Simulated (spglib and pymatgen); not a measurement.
## Ba2Tb2Ti2Cu2O11: a form to analyse

An unreduced description of a crystal follows.

```
CELL_PARAMETERS angstrom
    -15.57549    -3.43898     0.41209
     14.93994     6.58446     1.81634
      0.07402    -0.98661    -5.43589
ATOMIC_POSITIONS crystal
  Ba 0.00462 0.70165 0.87628
  Ba 0.46982 0.70165 0.87628
  Cu 0.33942 0.70165 0.37628
  Cu 0.13502 0.70165 0.37628
  O  0.12832 0.20165 0.37628
  O  0.97822 0.70165 0.37628
  O  0.82842 0.20165 0.37628
  O  0.82842 0.20165 0.87628
  O  0.34612 0.20165 0.37628
  O  0.64602 0.20165 0.37628
  O  0.73722 0.70165 0.37628
  O  0.49622 0.70165 0.37628
  O  0.64602 0.20165 0.87628
  O  0.34612 0.20165 0.87628
  O  0.12832 0.20165 0.87628
  Tb 0.23722 0.70165 0.87628
  Tb 0.73722 0.70165 0.87628
  Ti 0.61382 0.70165 0.37628
  Ti 0.86062 0.70165 0.37628
```

### Question
What is the symmetry of this crystal? Give space group, standard cell and sites.

### Answer
Tetragonal, point group 4/mmm, Pearson symbol tP19; the primitive cell holds 19 atoms. Sites, in one of the equivalent choices of origin:

Space group P4/mmm (No. 123); a = 3.9069 Å, b = 3.9069 Å, c = 15.9559 Å, α = 90.00°, β = 90.00°, γ = 90.00°

| atom | site | symmetry | x | y | z |
|---|---|---|---|---|---|
| Ba | 2h | 4mm | 0.5000 | 0.5000 | 0.2326 |
| Tb | 1c | 4/mmm | 0.5000 | 0.5000 | 0.0000 |
| Tb | 1d | 4/mmm | 0.5000 | 0.5000 | 0.5000 |
| Ti | 2g | 4mm | 0.0000 | 0.0000 | 0.3766 |
| Cu | 2g | 4mm | 0.0000 | 0.0000 | 0.1022 |
| O | 1b | 4/mmm | 0.0000 | 0.0000 | 0.5000 |
| O | 4i | 2mm. | 0.0000 | 0.5000 | 0.3911 |
| O | 2g | 4mm | 0.0000 | 0.0000 | 0.2590 |
| O | 4i | 2mm. | 0.0000 | 0.5000 | 0.0912 |

Coordinates from mp-505223 of the Materials Project (computed, not measured). Worked out with spglib and pymatgen to 0.01 Å.
